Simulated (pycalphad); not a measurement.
An equivalent pycalphad script:

```python
from pycalphad import Database, equilibrium, calculate, variables as v
import numpy as np
db = Database('COST507.tdb')
comps = ['TI', 'TA', 'VA']
phases = ['BCC_A2', 'HCP_A3', 'LIQUID']
eq = equilibrium(db, comps, phases, {v.X('TA'): 0.0218, v.T: np.arange(2850, 499, -50), v.P: 101325, v.N: 1}, output=['HM', 'SM'])
```

Computed with pycalphad from the COST 507 light-alloy database (1999), at 1 atm. The data set is of 1999 and partly superseded. Phase fractions are per mole of atoms. Diffusion is slow at the low end, where real alloys seldom reach equilibrium.

Results at three of the temperatures:

```
T = 2250.00 K, P = 101325 Pa, N = 1 mol of atoms
G = -153459 J/mol, H = 84535 J/mol, S = 105.78 J/(mol K)  (SER reference)
chemical potentials (J/mol): Ti -152052, Ta -216577
phase             fraction      x(Ti)      x(Ta)
LIQUID              1.0000     0.9782     0.0218
```

```
T = 1750.00 K, P = 101325 Pa, N = 1 mol of atoms
G = -104816 J/mol, H = 48997 J/mol, S = 87.89 J/(mol K)  (SER reference)
chemical potentials (J/mol): Ti -103622, Ta -158399
phase             fraction      x(Ti)      x(Ta)
BCC_A2              1.0000     0.9782     0.0218
```

```
T = 1050.00 K, P = 101325 Pa, N = 1 mol of atoms
G = -48739 J/mol, H = 22698 J/mol, S = 68.04 J/(mol K)  (SER reference)
chemical potentials (J/mol): Ti -48284, Ta -69181
phase             fraction      x(Ti)      x(Ta)
HCP_A3              1.0000     0.9782     0.0218
```

Changes of the phase set, refined by bisection:

| T (K) | phases above | phases below |
|---|---|---|
| 1969.1 | LIQUID | BCC_A2 + LIQUID |
| 1958.7 | BCC_A2 + LIQUID | BCC_A2 |
| 1121.7 | BCC_A2 | BCC_A2 + HCP_A3 |
| 1052.0 | BCC_A2 + HCP_A3 | HCP_A3 |
| 723.5 | HCP_A3 | BCC_A2 + HCP_A3 |

BCC_A2 is bcc; HCP_A3 is hcp.
